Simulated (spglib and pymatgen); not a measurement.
**SmRu$_{2}$ in P6₃/mmc**

Space group P6₃/mmc (No. 194); a = b = 5.265 Å, c = 9.063 Å, α = β = 90.00°, γ = 120.00°

```
atom  site  symmetry       x       y       z
----  ----  --------  ------  ------  ------
Sm      4f       3m.  0.3333  0.6667  0.0675
Ru      2a      -3m.  0.0000  0.0000  0.0000
Ru      6h       mm2  0.3388  0.1694  0.2500
```

### Question
List all atoms of the conventional cell.

### Answer
12 atoms, in fractional coordinates:

```json
[
 {"atom": "Sm", "x": "0.3333", "y": "0.6667", "z": "0.0675"},
 {"atom": "Sm", "x": "0.3333", "y": "0.6667", "z": "0.4325"},
 {"atom": "Sm", "x": "0.6667", "y": "0.3333", "z": "0.5675"},
 {"atom": "Sm", "x": "0.6667", "y": "0.3333", "z": "0.9325"},
 {"atom": "Ru", "x": "0.0000", "y": "0.0000", "z": "0.0000"},
 {"atom": "Ru", "x": "0.0000", "y": "0.0000", "z": "0.5000"},
 {"atom": "Ru", "x": "0.1694", "y": "0.3388", "z": "0.7500"},
 {"atom": "Ru", "x": "0.1694", "y": "0.8306", "z": "0.7500"},
 {"atom": "Ru", "x": "0.3388", "y": "0.1694", "z": "0.2500"},
 {"atom": "Ru", "x": "0.6612", "y": "0.8306", "z": "0.7500"},
 {"atom": "Ru", "x": "0.8306", "y": "0.1694", "z": "0.2500"},
 {"atom": "Ru", "x": "0.8306", "y": "0.6612", "z": "0.2500"}
]
```

Structure: Materials Project mp-1102438, relaxed with DFT. Worked out with spglib and pymatgen to 0.01 Å.
